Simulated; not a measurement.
Subject: the strain energy of MgS, cell A over cell B. The value is E(A) − E(B), in meV per atom.

A: MgS (wurtzite, P6₃mc), 4 atoms in the cell, strained: lattice held at the given values; this is a cell whose start was taken from, or built on, an entry of a structure database, and that this text hasn't matched to a measured one, k-point mesh 8×8×5 on the run's own vectors.
```xyz
4
Lattice="4.1960 0.0000 0.0000 -2.0980 3.6338 0.0000 0.0000 0.0000 6.3036" Properties=species:S:1:pos:R:3 pbc="T T T"
Mg     2.0980     1.2113     3.0892
Mg     0.0000     2.4226     6.2411
S      0.0000     2.4226     2.4264
S      2.0980     1.2113     5.5782
```

B: MgS (wurtzite, P6₃mc), 4 atoms in the cell, strained: lattice held at the given values; this is a cell whose start was taken from, or built on, an entry of a structure database, and that this text hasn't matched to a measured one, k-point mesh 9×9×5 on the run's own vectors.
```yaml
crystal:
  lattice:
    - [4.03462, 0.00000, 0.00000]
    - [-2.01731, 3.49408, 0.00000]
    - [0.00000, 0.00000, 6.43229]
  atoms:
    - { symbol: Mg, position: [0.66667, 0.33333, 0.49649] }
    - { symbol: Mg, position: [0.33333, 0.66667, 0.99649] }
    - { symbol: S, position: [0.33333, 0.66667, 0.37850] }
    - { symbol: S, position: [0.66667, 0.33333, 0.87850] }
```

Computed with an electronic-structure code (plane waves, PAW), its PAW set soft_1, cutoff 420 eV, 500 eV for r2SCAN. The structures are at rest with PBE, within the held lattices; other levels are single points on them. HSE06 runs on coarser k-point meshes, mended by the PBE difference between the two meshes. Neutral cells; Fermi-Dirac smearing of at most 0.05 eV in the solids, energies taken to zero width. The lattices are those relaxed with PBE or held as stated, so at other levels the solids can be strained, which adds to the spread. A dispersion term (D3(BJ), or D4 for r2SCAN) was computed beside these levels and is taken off wherever the name lacks it. Space groups of crystals are read within 0.01 Å. No zero-point or thermal terms.

**Question.** Predict the value from HSE06.

**Answer.** 23 meV/atom for A less B, so MgS (wurtzite, P6₃mc) (B) lies lower.

**Question.** How does the value move with the functional?

**Answer.** 
```
Method  value (meV/atom)  less HSE06
------  ----------------  ----------
PBE                   14          -9
r2SCAN                24           1
```

The levels shown span 10 meV/atom, from PBE (14) to r2SCAN (24).

The program is a first-principles code.
